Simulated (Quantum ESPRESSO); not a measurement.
**Quadrupole interaction in BaS (changed cell)**

```yaml
crystal:
  lattice:
    - [0.00000, 3.20955, 3.25793]
    - [3.20955, 0.00000, 3.25793]
    - [3.20955, 3.20955, 0.00000]
  atoms:
    - { symbol: Ba, position: [0.00000, 0.00000, 0.00000] }
    - { symbol: S, position: [0.50000, 0.50000, 0.50000] }
```
The cell was made here from a computed Materials Project entry: strained by +1 % along the cube axis and by -0.5 % across it, atoms relaxed (PBE without dispersion, pw.x of a modified build of Quantum ESPRESSO, symmetry kept). The parent is BaS in Fm-3m; whether this form has been observed was not checked. Stability against distortions was not tested.

Principal values are ordered |Vxx| ≤ |Vyy| ≤ |Vzz|, η = (Vxx − Vyy)/Vzz, and C_Q = eQVzz/h is given by its size. Cores are frozen. Against all-electron runs on small test molecules, this scheme's |Vzz| missed by −3 % on S. Ba had no test against all-electron runs. Spin–orbit coupling is left out, a limit on Ba.

Quadrupole moments taken as inputs (sizes, barn, from the tables of PySCF and pymatgen): ¹³⁷Ba 0.245, ³³S 0.0678.

**Question.** What do the calculations give at each independent site (field gradients by PBE PAW (JTH datasets; density from pw.x of Quantum ESPRESSO, gradients reconstructed from it by a script), 20 Ha, k-mesh 6×6×6 through Γ)?

**Answer.** 
```json
[
 {"site": "Ba (atom 1)", "site symmetry": "4/mmm", "Vzz (10²¹ V/m²)": "1.86", "η_Q": "0.00", "∣C_Q∣ (MHz)": "11.0 (¹³⁷Ba)"},
 {"site": "S (atom 2)", "site symmetry": "4/mmm", "Vzz (10²¹ V/m²)": "0.50", "η_Q": "0.00", "∣C_Q∣ (MHz)": "0.82 (³³S)"}
]
```
